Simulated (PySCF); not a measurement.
## Computed properties of C2H6O2Si2, SMILES C1=CO[SiH2][SiH2]O1

C₂H₆O₂Si₂, SMILES C1=CO[SiH2][SiH2]O1. Coordinates come from a B3LYP-D3(BJ)/def2-SVP optimisation. This is a generated structure with no PubChem entry under its InChIKey; it may be hypothetical. One conformer was computed; it need not be the lowest. All values are computed for the isolated molecule unless a solvent is named; none is compared with measurement here.

**Structure.** The optimised structure has C2 symmetry. All 30 harmonic modes at B3LYP-D3(BJ)/def2-SVP (PySCF) are real, so it is a minimum. With heavy atoms numbered as in [CH:1]1=[CH:2][O:3][SiH2:4][SiH2:5][O:6]1, the shortest bond between them is C1–C2 at 1.344 Å and the longest Si4–Si5 at 2.342 Å.

**Vibrations.** The strongest infrared lines (harmonic, unscaled, degenerate partners summed) lie at 2205 cm⁻¹ (221 km/mol, H 97 %), 1196 cm⁻¹ (190 km/mol, O 44 %, C 35 %, H 21 %), 1074 cm⁻¹ (173 km/mol, O 41 %, H 29 %, C 27 %). The softest mode is at 93 cm⁻¹ and the zero-point energy is 48.2 kcal/mol.

**Electronic structure.** CAM-B3LYP/def2-TZVP (PySCF) places the frontier levels at -7.60 and 0.18 eV, a gap of 7.78 eV, and gives a dipole moment of 0.76 D and a mean polarisability of 78.1 bohr³. PBE/def2-TZVP (PySCF) at the same geometry gives -5.11 and -1.73 eV, so its gap is 4.40 eV narrower. An orbital gap is neither the optical nor the fundamental gap.

**Excitations.** TDA-PBE0/def2-SVPD (PySCF) has S1 at 4.23 eV (293 nm, f = 0.001, dark); the most intense of the 10 singlets computed lies at 6.76 eV (f = 0.07). T1 (TDA) is at 4.04 eV, 0.19 eV under S1. TDA-PBE/def2-SVPD (PySCF) puts S1 at 3.52 eV. No vertical singlet excitation falls in the visible range (under 3.1 eV).

**NMR.** GIAO shifts at B3LYP/pcSseg-1 (PySCF) (non-relativistic, atoms alike by connectivity averaged): ¹³C at 136.1 ppm against TMS; ¹H from 5.5 to 6.0 ppm against TMS; ²⁹Si at -33.7 ppm against TMS.

**Solvation.** SMD-B3LYP/6-31G* (PySCF) gives 0.3 kcal/mol in water, -1.6 kcal/mol in 1-octanol, -2.3 kcal/mol in chlorobenzene (1 M in both phases, gas-phase geometry); of these solvents chlorobenzene holds the molecule best.
